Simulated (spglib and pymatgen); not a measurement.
## Tb(Al$_{2}$Fe)$_{4}$ structure problem

Here is the system:

```
CELL_PARAMETERS angstrom
     -4.35677     4.35677     2.49439
      4.35677    -4.35677     2.49439
      4.35677     4.35677    -2.49439
ATOMIC_POSITIONS crystal
  Tb 0.00000 0.00000 0.00000
  Al 0.00000 0.34204 0.34204
  Al 0.00000 0.65796 0.65796
  Al 0.34204 0.00000 0.34204
  Al 0.65796 0.00000 0.65796
  Al 0.50000 0.27760 0.77760
  Al 0.50000 0.72240 0.22240
  Al 0.27760 0.50000 0.77760
  Al 0.72240 0.50000 0.22240
  Fe 0.50000 0.50000 0.50000
  Fe 0.50000 0.00000 0.00000
  Fe 0.00000 0.00000 0.50000
  Fe 0.00000 0.50000 0.00000
```

### Question
What is the symmetry of this crystal? Give space group, standard cell and sites.

### Answer
Tetragonal, point group 4/mmm, Pearson symbol tI26; the primitive cell holds 13 atoms. Sites, in one of the equivalent choices of origin:

Space group I4/mmm (No. 139); a = 8.714 Å, b = 8.714 Å, c = 4.989 Å, α = 90.00°, β = 90.00°, γ = 90.00°

| atom | site | symmetry | x | y | z |
|---|---|---|---|---|---|
| Tb | 2a | 4/mmm | 0.0000 | 0.0000 | 0.0000 |
| Al | 8i | m2m. | 0.0000 | 0.3420 | 0.0000 |
| Al | 8j | m2m. | 0.0000 | 0.2224 | 0.5000 |
| Fe | 8f | ..2/m | 0.2500 | 0.2500 | 0.2500 |

The structure is the DFT-relaxed one (GGA, GGA+U or r2SCAN) of Materials Project entry mp-3546. Analysis: spglib and pymatgen, 0.01 Å.
